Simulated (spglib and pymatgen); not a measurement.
An unreduced description of a crystal follows.

```
K3Cu2P4HO14
1.0
   -2.52129     4.91152     0.00000
   -0.22165     6.24223   -12.41011
   -5.04010    -6.24223    12.41011
Cu H K O P
2 1 3 14 4
Direct
  0.00588   0.73826   0.42273
  0.11268   0.12286   0.36713
  0.55928   0.93056   0.89493
  0.64608   0.19666   0.59763
  0.47248   0.66446   0.19223
  0.05928   0.43056   0.39493
  0.13758   0.47406   0.62873
  0.05738   0.55486   0.14243
  0.07048   0.78636   0.12393
  0.41048   0.98766   0.74143
  0.07158   0.00386   0.13753
  0.49628   0.09446   0.68253
  0.70808   0.87346   0.04843
  0.04698   0.85726   0.65233
  0.62228   0.76666   0.10733
  0.42438   0.82666   0.76183
  0.06118   0.30626   0.64743
  0.69418   0.03446   0.02803
  0.98098   0.38706   0.16113
  0.04808   0.07476   0.66593
  0.86928   0.67586   0.98123
  0.24928   0.18526   0.80863
  0.91708   0.84176   0.95423
  0.20148   0.01936   0.83563
```

### Question
Find the space group, the conventional cell and the occupied Wyckoff positions.

### Answer
Triclinic, point group -1, Pearson symbol aP24; the primitive cell holds 24 atoms. Sites, in one of the equivalent choices of origin:

Space group P-1 (No. 2); a = 5.262 Å, b = 5.521 Å, c = 12.691 Å, α = 90.60°, β = 100.44°, γ = 117.17°

```json
[
 {"atom": "K", "site": "1b", "symmetry": "-1", "x": "0.0000", "y": "0.0000", "z": "0.5000"},
 {"atom": "K", "site": "2i", "symmetry": "1", "x": "0.2027", "y": "0.8498", "z": "0.0634"},
 {"atom": "Cu", "site": "2i", "symmetry": "1", "x": "0.9722", "y": "0.2265", "z": "0.2201"},
 {"atom": "H", "site": "1h", "symmetry": "-1", "x": "0.5000", "y": "0.5000", "z": "0.5000"},
 {"atom": "P", "site": "2i", "symmetry": "1", "x": "0.5863", "y": "0.5310", "z": "0.1590"},
 {"atom": "P", "site": "2i", "symmetry": "1", "x": "0.5593", "y": "0.2903", "z": "0.3519"},
 {"atom": "O", "site": "2i", "symmetry": "1", "x": "0.3465", "y": "0.4382", "z": "0.7106"},
 {"atom": "O", "site": "2i", "symmetry": "1", "x": "0.2525", "y": "0.3749", "z": "0.1232"},
 {"atom": "O", "site": "2i", "symmetry": "1", "x": "0.7290", "y": "0.3620", "z": "0.1268"},
 {"atom": "O", "site": "2i", "symmetry": "1", "x": "0.2876", "y": "0.1867", "z": "0.8763"},
 {"atom": "O", "site": "2i", "symmetry": "1", "x": "0.2338", "y": "0.1120", "z": "0.3097"},
 {"atom": "O", "site": "2i", "symmetry": "1", "x": "0.7426", "y": "0.1570", "z": "0.3307"},
 {"atom": "O", "site": "2i", "symmetry": "1", "x": "0.6331", "y": "0.3943", "z": "0.4708"}
]
```

The structure is the DFT-relaxed one (GGA, GGA+U or r2SCAN) of Materials Project entry mp-695887. Analysis: spglib and pymatgen, 0.01 Å.
